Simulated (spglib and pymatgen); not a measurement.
An unreduced description of a crystal follows.

```xyz
38
Lattice="4.9289 0.1712 18.7548 2.2944 -5.3552 -9.1732 9.9040 -2.7914 8.8553" Properties=species:S:1:pos:R:3 pbc="T T T"
La    10.9937    -3.0233    13.8718
La    14.7058    -5.8020    18.4185
La     9.8073    -6.0839     8.6619
La     6.2961    -3.6786     3.6269
Ni    14.2292    -4.4001    21.2778
Ni    11.5907    -4.6058    10.8619
Ni     8.6032    -6.0137     4.4491
Ni     7.8704    -3.5864     9.7405
Ni     8.0234    -4.7784     6.3787
Ni    15.3489    -7.4363    15.4087
Ni     9.1629    -1.8420    20.2572
Ni    12.8352    -3.3822    19.4860
Ni     6.7382    -1.7833    11.5018
Ni     5.4441    -3.7201     0.3453
Ni    13.0410    -5.7272    12.5207
Ni     9.3835    -3.1485    16.7675
Ni     5.6992    -2.0960     6.6368
Ni    10.5516    -4.9186     5.9970
Ni     6.8366    -5.5588    -0.5722
Ni     6.5431    -6.3298    -4.1952
Ni     9.1641    -4.4496    11.6717
Ni    10.9810    -6.0434     3.8764
Ni    11.5608    -7.2787     1.9468
Ni    12.7476    -6.4983     8.8977
Ni     9.4195    -3.1154     7.7582
Ni     7.9895    -2.1306    14.9758
Ni    13.0558    -4.6887    15.9963
Ni    11.8458    -2.9817    17.1534
P      7.1247    -3.3742     7.6873
P      8.0606    -2.8548    12.8528
P     10.1651    -3.3276     9.8114
P     13.8689    -6.0447    14.5302
P     10.6442    -5.8412    12.5502
P     12.0920    -6.4227     6.7269
P      7.4922    -5.6344     1.5986
P     14.1581    -3.6759    23.4007
P     13.7215    -7.0270    10.7503
P      5.8627    -5.0301    -2.4248
```

**Question.** Determine the space group and list the independent atoms.

**Answer.** Monoclinic, point group 2/m, Pearson symbol mP38; the primitive cell holds 38 atoms. Sites, in one of the equivalent choices of origin:

Space group P2₁/m (No. 11); a = 10.867 Å, b = 3.666 Å, c = 13.071 Å, α = γ = 90.00°, β = 107.86°

```csv
atom,site,symmetry,x,y,z
La,2e,m,0.2519,0.7500,0.1876
La,2e,m,0.7790,0.2500,0.3165
Ni,2e,m,0.4280,0.7500,0.0137
Ni,2e,m,0.5649,0.2500,0.5512
Ni,2e,m,0.4932,0.2500,0.3413
Ni,2e,m,0.4885,0.2500,0.1498
Ni,2e,m,0.3457,0.2500,0.8654
Ni,2e,m,0.3447,0.2500,0.5617
Ni,2e,m,0.0952,0.2500,0.3051
Ni,2e,m,0.0810,0.2500,0.9901
Ni,2e,m,0.0776,0.2500,0.4898
Ni,2e,m,0.0593,0.2500,0.7962
Ni,2e,m,0.2142,0.7500,0.4387
Ni,2e,m,0.7981,0.2500,0.0820
P,2e,m,0.0064,0.2500,0.1284
P,2e,m,0.2998,0.2500,0.0148
P,2e,m,0.4522,0.2500,0.7408
P,2e,m,0.0095,0.7500,0.3793
P,2e,m,0.3117,0.2500,0.3891
```

Coordinates from mp-28821 of the Materials Project (computed, not measured). Analysis: spglib and pymatgen, 0.01 Å.
